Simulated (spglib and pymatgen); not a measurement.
TaSe$_{2}$: trigonal, a = 3.4930 Å, b = 3.4930 Å, c = 39.6849 Å, α = 90.00°, β = 90.00°, γ = 120.00°.

Problem. Compute d for (131) and (-1 2 2) and their interplanar angle.

Solution. d(131) = 0.839 Å, d(-1 2 2) = 1.740 Å, angle between normals 44.0°; both lie in the zone [4 -3 5].

Problem. Give the spacings of the planes (133) and (013) and the angle between them.

Solution. d(133) = 0.837 Å, d(013) = 2.949 Å, angle between normals 16.6°; both lie in the zone [6 -3 1].

Problem. Give the spacings of the planes (201) and (-1 2 -1) and the angle between them.

Solution. d(201) = 1.511 Å, d(-1 2 -1) = 1.745 Å, angle between normals 90.1°; both lie in the zone [-2 1 4].

The structure is the DFT-relaxed one (GGA, GGA+U or r2SCAN) of Materials Project entry mp-13870. Worked out with spglib and pymatgen to 0.01 Å.
